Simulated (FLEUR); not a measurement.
**Convergence series on HfSi (P6_3/mmc, 4 atoms in the cell)**

```
CELL_PARAMETERS angstrom
      4.41721     0.00000     0.00000
     -2.20860     3.82541     0.00000
      0.00000     0.00000     6.15651
ATOMIC_POSITIONS crystal
  Hf 0.00000 0.00000 0.00000
  Hf 0.00000 0.00000 0.50000
  Si 0.33333 0.66667 0.25000
  Si 0.66667 0.33333 0.75000
```

Level of theory: PBE, all-electron FLAPW (FLEUR), scalar-relativistic valence run with FLEUR.

The starting cell was generated: these elements placed on a structure prototype, without a prior relaxation; it need not be a known phase or ordering of this composition. Its lattice was rescaled by a random factor within 2.5 % of one. Values depend on the basis (sphere radii, cutoffs, local orbitals), which need not be converged.

Held fixed: Kmax = 3.9 1/bohr; GmaxXC = 13.7 1/bohr; xcFunctional = pbe; jspins = 1; l_soc = F; mode = gauss; fermiSmearingEnergy = 0.00734986 Htr; Gmax = 13.7 1/bohr; numbands = 0; maxIterBroyd = 15; imix = Anderson; alpha = 0.05; precondParam = 0; minDistance = 1e-05 me/bohr^3; ctail = T; kcrel = 0; coretail_lmax = 0; theta = 0. Moved along with it: kpt_gamma.

ΔE is the total energy (no entropy term) per atom less that of the last row (8 8 5).

```csv
kpt_div,ΔE (meV/atom),k-points,basis size,rough core time (s)
1 1 1,1270.0,1,699,70
2 2 1,-113.3,2,699,60
2 2 2,74.9,4,712,70
3 3 2,24.6,6,710,90
4 4 3,15.1,8,709,100
5 5 3,7.2,10,707,100
6 6 4,3.5,21,712,200
7 7 5,1.08,24,712,200
8 8 5,0.00,30,714,300
```

Energy within 10 meV/atom of the last row: from kpt_div = 5 5 3 on; the one before it is off by 15 meV/atom.
